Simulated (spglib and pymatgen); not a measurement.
Space group Fm-3m (No. 225); a = 8.177 Å, b = 8.177 Å, c = 8.177 Å, α = 90.00°, β = 90.00°, γ = 90.00°

```tsv
atom	site	symmetry	x	y	z
Na	8c	-43m	0.2500	0.2500	0.2500
Na	4b	m-3m	0.5000	0.5000	0.5000
Rh	4a	m-3m	0.0000	0.0000	0.0000
F	24e	4m.m	0.0000	0.0000	0.2405
```

Task: List the spots of the zero-order Laue zone for the beam along [210].

Result: one of each Friedel pair, out to 0.73 1/Å (kinematic intensities, thin crystal, no double diffraction; above 0.5 % of the strongest):

```tsv
hkl	g (1/Å)	d (Å)	I (%)
002	0.245	4.089	24
004	0.489	2.044	100
2 -4 0	0.547	1.828	11
2 -4 2	0.599	1.669	9.9
2 -4 -2	0.599	1.669	9.9
2 -4 4	0.734	1.363	5.8
2 -4 -4	0.734	1.363	5.8
006	0.734	1.363	6.4
```

Structure: Materials Project mp-1114259, relaxed with DFT. (spglib and pymatgen; tolerance 0.01 Å.)
